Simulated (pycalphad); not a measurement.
# Effect of Cu content in Y-Cu

CALPHAD calculation (pycalphad, COST 507 light-alloy database (1999)), 1 atm. The data set is of 1999 and partly superseded. Amounts are mole fractions of atoms. Kinetics are ignored, which matters at the lower temperatures.

| alloy | liquidus (K) | first solid | solidus (K) | phases at 525 K |
|---|---|---|---|---|
| Y-1.207Cu (wt.%) | 1762 | bcc | 1070 | hcp 0.97, CUY 0.03 |
| Y-4.882Cu (wt.%) | 1701 | hcp | 1070 | hcp 0.87, CUY 0.13 |
| Y-7.395Cu (wt.%) | 1670 | hcp | 1070 | hcp 0.80, CUY 0.20 |
| Y-15.24Cu (wt.%) | 1559 | hcp | 1070 | hcp 0.60, CUY 0.40 |
| Y-20.74Cu (wt.%) | 1422 | hcp | 1070 | CUY 0.54, hcp 0.46 |

Database names, with the compositions (at.%) that they take in these runs: CUY: Y 50 Cu 50.
